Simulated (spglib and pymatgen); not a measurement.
**Er2CoSi2 structure problem**

```
Er2CoSi2
1.0
    5.10393    -2.06109     0.00000
    5.10393     2.06109     0.00000
   -4.82356     0.00000     8.65158
Er Co Si
4 2 4
Direct
  0.99799   0.99799   0.67128
  0.00201   0.00201   0.32872
  0.18793   0.18793   0.10466
  0.81207   0.81207   0.89534
  0.27227   0.27227   0.62703
  0.72773   0.72773   0.37297
  0.50423   0.50423   0.87505
  0.49577   0.49577   0.12495
  0.34964   0.34964   0.43504
  0.65036   0.65036   0.56496
```

Q: Compute the reciprocal basis b1, b2, b3 (a_i·b_j = 2π δ_ij).

A: rows in 1/Å:
```
 0.6155  -1.5242   0.3432
 0.6155   1.5242   0.3432
 0.0000   0.0000   0.7262
```

Zone volume 1.363 Å⁻³.

Q: How many irreducible k-points remain of a Γ-centred 10×10×4 mesh, with time reversal?

A: 117 of 400.

The structure is the DFT-relaxed one (GGA, GGA+U or r2SCAN) of Materials Project entry mp-568728. Worked out with spglib and pymatgen to 0.01 Å.
